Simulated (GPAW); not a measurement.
GPAW 25.7.0, DFT, PBE, plane waves, PAW datasets of gpaw-data 1.0.1: C, atoms displaced (from the phase in space group 194, mp-997182), 4 atoms. Basis and mesh were picked for this test and aren't claimed converged.

```json
{
  "cell": "2.46, 2.46, 12.05 Å; 90, 90, 120°",
  "distance_to_the_nearest_atom": "1.37 to 1.38 Å",
  "task": "scf",
  "mode.name": "pw",
  "mode.ecut": "500 eV",
  "xc": "PBE",
  "k mesh": "8×8×2",
  "kpts.gamma": "true",
  "occupations.name": "fermi-dirac",
  "occupations.width": "0.02 eV",
  "convergence.density (electrons an electron)": "1e-05",
  "maxiter": "150",
  "parallel.kpt": "2",
  "parallel.band": "1",
  "parallel.domain": "1",
  "parallel.sl_auto": "false",
  "parallel.augment_grids": "true",
  "eigensolver.name": "dav (default)",
  "eigensolver.niter": "2 (default)",
  "mixer.method": "separate (default)",
  "convergence.eigenstates (eV² an electron)": "4e-08 (default)",
  "convergence.energy (eV an electron)": "0.0005 (default)",
  "k-points after symmetry": "68",
  "bands": "14",
  "electrons": "16",
  "plane_waves": "1633",
  "coarse_grid": "14*14*63",
  "symmetry_operations": "1"
}
```

Settings of this run: mixer.backend = pulay, mixer.beta = 0.1, mixer.nmaxold = 1, mixer.weight = 50; 2 ranks.

| iteration | energy (eV) | log10 change of eigenstates | log10 change of density |
|---|---|---|---|
| 2 | -38.163939 | -0.97 | -0.79 |
| 3 | -37.706317 | -1.94 | -0.84 |
| 4 | -37.372948 | -2.35 | -0.90 |
| 5 | -37.134628 | -2.54 | -0.96 |
| 6 | -36.965134 | -2.70 | -1.02 |
| 7 | -36.845031 | -2.86 | -1.07 |
| 8 | -36.760251 | -3.01 | -1.13 |
| 9 | -36.700655 | -3.16 | -1.19 |
| 10 | -36.658901 | -3.30 | -1.25 |
| 11 | -36.629802 | -3.44 | -1.31 |
| 12 | -36.609632 | -3.58 | -1.36 |
| 13 | -36.595741 | -3.72 | -1.42 |
| 14 | -36.586254 | -3.85 | -1.47 |
| 15 | -36.579836 | -3.99 | -1.53 |
| … | … | … | … |
| 47 | -36.569594 | -7.66 | -3.04 |
| 48 | -36.569598 | -7.78 | -3.08 |
| 49 | -36.569601 | -7.89 | -3.13 |
| 50 | -36.569604 | -8.01 | -3.17 |
| 51 | -36.569606 | -8.12 | -3.22 |
| 52 | -36.569608 | -8.23 | -3.26 |
| 53 | -36.569609 | -8.34 | -3.31 |
| 54 | -36.569610 | -8.45 | -3.35 |
| … | … | … | … |
| 84 | -36.569616 | -11.27 | -4.70 |
| 85 | -36.569616 | -11.36 | -4.75 |
| 86 | -36.569616 | -11.45 | -4.79 |
| 87 | -36.569616 | -11.53 | -4.84 |
| 88 | -36.569616 | -11.62 | -4.88 |
| 89 | -36.569616 | -11.71 | -4.93 |
| 90 | -36.569616 | -11.79 | -4.97 |
| 91 | -36.569616 | -11.88 | -5.02 |

It converged after 91 SCF iterations.

Problem. Which change of one setting makes this cycle converge in far fewer steps?

Solution. One answer among several that fit: mixer.nmaxold = 5 (18 SCF iterations), all else kept. With more settings changed, the fewest of all runs of this system: mixer.beta = 0.6, mixer.nmaxold = 8, mixer.weight = 1 (11). The first change moves the result by: energy under 0.001 meV/atom, forces (largest component) 0.20 meV/Å. Counts are of single runs.
